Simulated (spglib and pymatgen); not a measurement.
Space group C2/m (No. 12); a = 10.854 Å, b = 3.303 Å, c = 5.100 Å, α = γ = 90.00°, β = 105.87°

```tsv
atom	site	symmetry	x	y	z
Sn	2a	2/m	0.0000	0.0000	0.0000
H	4i	m	0.3908	0.0000	0.5665
H	4i	m	0.2020	0.5000	0.2226
N	4i	m	0.1082	0.5000	0.2321
F	4i	m	0.1203	0.0000	0.7526
```

Q: Compute the powder pattern for Cu Kα radiation (λ = 1.54184 Å).

A: Simulated powder pattern, Cu Kα, λ = 1.54184 Å (kinematic, ideal powder, no thermal factors, no anomalous dispersion; the 30 strongest lines at most, above 1 %, up to 2θ = 90°):

| 2θ (°) | d (Å) | I/Imax (%) | hkl |
|---|---|---|---|
| 16.99 | 5.220 | 100 | (200) |
| 18.08 | 4.906 | 79 | (001) |
| 21.19 | 4.193 | 46 | (-2 0 1) |
| 28.16 | 3.169 | 30 | (201) |
| 28.34 | 3.149 | 55 | (110) |
| 32.49 | 2.756 | 13 | (-1 1 1) |
| 34.22 | 2.620 | 17 | (-4 0 1) |
| 35.11 | 2.556 | 59 | (111) |
| 35.94 | 2.499 | 13 | (-2 0 2) |
| 37.54 | 2.396 | 21 | (310) |
| 38.59 | 2.333 | 7.2 | (-3 1 1) |
| 43.15 | 2.096 | 18 | (-4 0 2) |
| 43.50 | 2.080 | 7.5 | (401) |
| 44.93 | 2.018 | 18 | (-1 1 2)+(202) |
| 45.13 | 2.009 | 29 | (311) |
| 47.81 | 1.902 | 14 | (-3 1 2) |
| 48.91 | 1.862 | 10 | (112) |
| 50.64 | 1.803 | 6.8 | (-6 0 1) |
| 50.76 | 1.798 | 15 | (-5 1 1) |
| 51.80 | 1.765 | 8.5 | (510) |
| 55.65 | 1.652 | 8.8 | (020) |
| 56.78 | 1.621 | 8.7 | (-5 1 2) |
| 58.24 | 1.584 | 6.7 | (402) |
| 58.62 | 1.575 | 7.1 | (220) |
| 58.72 | 1.572 | 8.2 | (312) |
| 59.01 | 1.565 | 6.5 | (021) |
| 61.72 | 1.503 | 10.0 | (-1 1 3) |
| 62.44 | 1.487 | 9.2 | (-3 1 3) |
| 66.66 | 1.403 | 8.5 | (-7 1 1) |
| 72.91 | 1.297 | 6.5 | (-4 2 2) |

Structure: Materials Project mp-643902, relaxed with DFT. By spglib and pymatgen, symprec 0.01 Å.
